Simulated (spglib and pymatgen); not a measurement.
## LuAlAu in P-62m

Space group P-62m (No. 189); a = 7.0926 Å, b = 7.0926 Å, c = 4.0711 Å, α = 90.00°, β = 90.00°, γ = 120.00°

```
atom  site  symmetry       x       y       z
----  ----  --------  ------  ------  ------
Lu      3g       m2m  0.4146  0.4146  0.5000
Al      3f       m2m  0.0000  0.2412  0.0000
Au      2c      -6..  0.3333  0.6667  0.0000
Au      1b      -62m  0.0000  0.0000  0.5000
```

The cell is strained by +3 % along [010]; perpendicular directions and fractional coordinates are kept.

Task: Which space group has the crystal after this change?

Result: Orthorhombic, point group mm2 (order 4, from 12), Pearson symbol oS18. Sites in one of the equivalent settings:

Space group Amm2 (No. 38); a = 4.071 Å, b = 12.285 Å, c = 7.305 Å, α = β = γ = 90.00°

```json
[
 {"atom": "Lu", "site": "4e", "symmetry": "m..", "x": "0.5000", "y": "0.2927", "z": "0.2927"},
 {"atom": "Lu", "site": "2b", "symmetry": "mm2", "x": "0.5000", "y": "0.5000", "z": "0.9146"},
 {"atom": "Al", "site": "4d", "symmetry": "m..", "x": "0.0000", "y": "0.1206", "z": "0.1206"},
 {"atom": "Al", "site": "2a", "symmetry": "mm2", "x": "0.0000", "y": "0.0000", "z": "0.7588"},
 {"atom": "Au", "site": "4d", "symmetry": "m..", "x": "0.0000", "y": "0.3333", "z": "0.0000"},
 {"atom": "Au", "site": "2b", "symmetry": "mm2", "x": "0.5000", "y": "0.5000", "z": "0.5000"}
]
```

Coordinates from mp-1087480 of the Materials Project (computed, not measured). By spglib and pymatgen, symprec 0.01 Å.
